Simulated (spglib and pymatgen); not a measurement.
# Ce2MgSi2 structure problem

This cell was written in a non-standard basis with a shifted origin.

```xyz
10
Lattice="7.3845 0.0000 4.3439 0.0000 7.3845 -4.3439 0.0000 0.0000 4.3439" Properties=species:S:1:pos:R:3 pbc="T T T"
Ce     2.0573     4.4320     1.5119
Ce     3.0927     0.7397     1.5119
Ce     5.7495     3.3965     1.5119
Ce     6.7850     7.0888     1.5119
Mg     0.7289     2.0681    -0.6601
Mg     4.4211     5.7604    -0.6601
Si     3.5751     2.9141     3.6838
Si     5.2671     1.2221     3.6838
Si     1.5748     6.6063    -0.6601
Si     7.2674     4.9144     3.6838
```

Task: Determine the space group and list the independent atoms.

Result: Tetragonal, point group 4/mmm, Pearson symbol tP10; the primitive cell holds 10 atoms. Sites, in one of the equivalent choices of origin:

Space group P4/mbm (No. 127); a = b = 7.385 Å, c = 4.344 Å, α = β = γ = 90.00°

```tsv
atom	site	symmetry	x	y	z
Ce	4h	m.2m	0.3201	0.1799	0.5000
Mg	2a	4/m..	0.0000	0.0000	0.0000
Si	4g	m.2m	0.1146	0.3854	0.0000
```

The structure is the DFT-relaxed one (GGA, GGA+U or r2SCAN) of Materials Project entry mp-505296. Analysis: spglib and pymatgen, 0.01 Å.
